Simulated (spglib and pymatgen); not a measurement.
# ZnAg₃ in P6₃/mmc

Space group P6₃/mmc (No. 194); a = b = 5.6887 Å, c = 4.6999 Å, α = β = 90.00°, γ = 120.00°

```json
[
 {"atom": "Zn", "site": "2d", "symmetry": "-6m2", "x": "0.6667", "y": "0.3333", "z": "0.2500"},
 {"atom": "Ag", "site": "6h", "symmetry": "mm2", "x": "0.1684", "y": "0.3368", "z": "0.2500"}
]
```

Problem. Expand the sites to the full conventional cell.

Solution. 8 atoms, in fractional coordinates:

```json
[
 {"atom": "Zn", "x": "0.3333", "y": "0.6667", "z": "0.7500"},
 {"atom": "Zn", "x": "0.6667", "y": "0.3333", "z": "0.2500"},
 {"atom": "Ag", "x": "0.1684", "y": "0.3368", "z": "0.2500"},
 {"atom": "Ag", "x": "0.1684", "y": "0.8316", "z": "0.2500"},
 {"atom": "Ag", "x": "0.3368", "y": "0.1684", "z": "0.7500"},
 {"atom": "Ag", "x": "0.6632", "y": "0.8316", "z": "0.2500"},
 {"atom": "Ag", "x": "0.8316", "y": "0.1684", "z": "0.7500"},
 {"atom": "Ag", "x": "0.8316", "y": "0.6632", "z": "0.7500"}
]
```

The structure is the DFT-relaxed one (GGA, GGA+U or r2SCAN) of Materials Project entry mp-1187952. Analysis: spglib and pymatgen, 0.01 Å.
